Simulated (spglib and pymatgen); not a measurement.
Space group Cmce (No. 64); a = 7.795 Å, b = 15.347 Å, c = 6.375 Å, α = β = γ = 90.00°

| atom | site | symmetry | x | y | z |
|---|---|---|---|---|---|
| Nb | 8d | 2.. | 0.2065 | 0.0000 | 0.0000 |
| Co | 8f | m.. | 0.0000 | 0.4445 | 0.1441 |
| Te | 8e | .2. | 0.2500 | 0.3467 | 0.2500 |
| Te | 8f | m.. | 0.0000 | 0.1081 | 0.2560 |

Question: Compute the powder pattern for Cu Kα radiation (λ = 1.54184 Å).

Answer: Simulated powder pattern, Cu Kα, λ = 1.54184 Å (kinematic, ideal powder, no thermal factors, no anomalous dispersion; the 30 strongest lines at most, above 1 %, up to 2θ = 90°):

| 2θ (°) | d (Å) | I/Imax (%) | hkl |
|---|---|---|---|
| 11.53 | 7.674 | 88 | (020) |
| 23.18 | 3.837 | 11 | (040) |
| 27.13 | 3.287 | 9.9 | (041) |
| 27.99 | 3.188 | 18 | (002) |
| 29.27 | 3.051 | 100 | (221) |
| 30.36 | 2.944 | 11 | (022) |
| 32.75 | 2.734 | 7.2 | (240) |
| 35.73 | 2.513 | 8.6 | (241) |
| 36.41 | 2.467 | 6.2 | (202) |
| 36.65 | 2.452 | 58 | (042) |
| 37.85 | 2.377 | 14 | (311) |
| 38.32 | 2.349 | 30 | (222) |
| 41.47 | 2.177 | 7.0 | (331) |
| 42.26 | 2.138 | 38 | (260) |
| 44.59 | 2.032 | 6.0 | (113) |
| 44.70 | 2.027 | 30 | (261) |
| 46.61 | 1.949 | 20 | (400) |
| 49.00 | 1.859 | 6.9 | (043) |
| 49.62 | 1.837 | 15 | (081) |
| 50.33 | 1.813 | 33 | (223) |
| 51.46 | 1.776 | 5.6 | (262) |
| 55.25 | 1.663 | 9.3 | (402) |
| 57.85 | 1.594 | 7.0 | (004) |
| 60.71 | 1.526 | 18 | (442) |
| 70.44 | 1.337 | 10 | (481) |
| 72.53 | 1.303 | 15 | (2 10 2) |
| 74.21 | 1.278 | 9.0 | (264) |
| 75.74 | 1.256 | 6.6 | (621) |
| 80.19 | 1.197 | 9.7 | (225) |
| 89.29 | 1.097 | 6.6 | (623) |

Coordinates from mp-5603 of the Materials Project (computed, not measured). (spglib and pymatgen; tolerance 0.01 Å.)
